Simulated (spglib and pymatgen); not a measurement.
An unreduced description of a crystal follows.

```
CELL_PARAMETERS angstrom
     -0.68850     1.96494    -5.90449
     -2.54890    -5.76177    -8.25891
     -4.63817    -5.23603     6.25756
ATOMIC_POSITIONS crystal
  Co 0.90935 0.46331 0.84711
  Co 0.38515 0.08081 0.03501
  Co 0.69530 0.17556 0.84551
  Co 0.61885 0.17541 0.55791
  Co 0.50315 0.02181 0.65851
  Co 0.01965 0.51631 0.16401
  Co 0.69600 0.17556 0.34586
  Co 0.77305 0.17541 0.13501
  Co 0.48645 0.88621 0.84711
  Co 0.89235 0.32721 0.03776
  Co 0.37900 0.83166 0.53331
  Co 0.00795 0.26941 0.65781
  Co 0.06225 0.88621 0.13501
  Co 0.19635 0.67521 0.34586
  Co 0.00865 0.51631 0.65851
  Co 0.33095 0.46331 0.55791
  Co 0.38790 0.83166 0.03776
  Sm 0.88615 0.83031 0.53601
  Y  0.51035 0.51821 0.16021
```

Q: What is the symmetry of this crystal? Give space group, standard cell and sites.

A: Trigonal, point group 3m, Pearson symbol hR19; the primitive cell holds 19 atoms. Sites, in one of the equivalent choices of origin:

Space group R3m, hexagonal axes (No. 160); a = 8.2889 Å, b = 8.2889 Å, c = 12.1105 Å, α = 90.00°, β = 90.00°, γ = 120.00°

```csv
atom,site,symmetry,x,y,z
Sm,3a,3m,0.0000,0.0000,0.6556
Y,3a,3m,0.0000,0.0000,0.3435
Co,9b,.m,0.5015,0.0030,0.1555
Co,9b,.m,0.1648,0.3297,0.1768
Co,18c,1,0.0004,0.2888,0.0003
Co,9b,.m,0.3331,0.1665,0.1674
Co,3a,3m,0.0000,0.0000,0.0947
Co,3a,3m,0.0000,0.0000,0.9061
```

The structure is the DFT-relaxed one (GGA, GGA+U or r2SCAN) of Materials Project entry mp-1219047. By spglib and pymatgen, symprec 0.01 Å.
